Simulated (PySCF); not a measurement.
Gas-phase reaction: 3 HSiNH2 ⇌ trisilylamine + 2 N

Energies from PySCF, thermal terms from the rigid-rotor harmonic-oscillator model, ideal gas at 1 bar. † marks an energy on the PBE0/def2-TZVP geometry and frequencies; other levels use their own. MP2 and CCSD(T) freeze the core. 6-31G* has spherical d functions here. Open shells (unrestricted): N (multiplicity 4); the rest are closed-shell singlets. B3LYP is the form with VWN-RPA correlation. HSiNH2: computed as isolated molecules; such fragments, hydroxides, amides, oligomers or adducts are transient or little studied in the gas. MP2 isn't extrapolated to the basis-set limit. CCSD(T) isn't extrapolated to the basis-set limit.

```tsv
level	ΔH°(298 K), kJ
B3LYP/def2-TZVP†	___
CCSD(T)/def2-SVP†	___
HF/6-31G*	-41
M06-2X/def2-TZVP†	533
MP2/def2-SVP†	___
MP2/def2-TZVPP†	___
PBE/def2-TZVP†	651
PBE0/def2-SVP†	549
PBE0/def2-TZVP	544
LDA/def2-TZVP†	763
```

Some entries are withheld; supply them.


- B3LYP/def2-TZVP†, ΔH°(298 K), kJ: 574
- CCSD(T)/def2-SVP†, ΔH°(298 K), kJ: 424
- MP2/def2-SVP†, ΔH°(298 K), kJ: 431
- MP2/def2-TZVPP†, ΔH°(298 K), kJ: 493
